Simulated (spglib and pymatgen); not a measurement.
Simulated powder pattern, Cu Kα, λ = 1.54184 Å (kinematic, ideal powder, no thermal factors, no anomalous dispersion; the 14 strongest lines at most, above 1 %, up to 2θ = 90°):

| 2θ (°) | I/Imax (%) |
|---|---|
| 16.77 | 33 |
| 22.22 | 20 |
| 22.30 | 22 |
| 32.74 | 22 |
| 32.91 | 35 |
| 33.79 | 41 |
| 33.97 | 69 |
| 34.01 | 29 |
| 41.89 | 100 |
| 45.21 | 21 |
| 45.44 | 44 |
| 45.56 | 22 |
| 47.82 | 20 |
| 60.65 | 16 |

### Question
Which structure gives this pattern?
A. CaGa4, C2/m (No. 12), a = 6.1076 Å, b = 6.0917 Å, c = 6.0850 Å, α = γ = 90.00°, β = 119.71°
B. GaSe, R3m, hexagonal axes (No. 160), a = b = 3.7742 Å, c = 26.1141 Å, α = β = 90.00°, γ = 120.00°
C. CaGa4, I4/mmm (No. 139), a = b = 4.3277 Å, c = 10.6272 Å, α = β = γ = 90.00°
D. GaAs, F-43m (No. 216), a = b = c = 5.7502 Å, α = β = γ = 90.00°

### Answer
A, CaGa4, C2/m (No. 12), a = 6.1076 Å, b = 6.0917 Å, c = 6.0850 Å, α = γ = 90.00°, β = 119.71°

Other candidates: GaAs, DFT-relaxed, Materials Project mp-2534; CaGa4, DFT-relaxed, Materials Project mp-1976; GaSe, DFT-relaxed, Materials Project mp-11342.

Coordinates from mp-2461 of the Materials Project (computed, not measured). By spglib and pymatgen, symprec 0.01 Å.
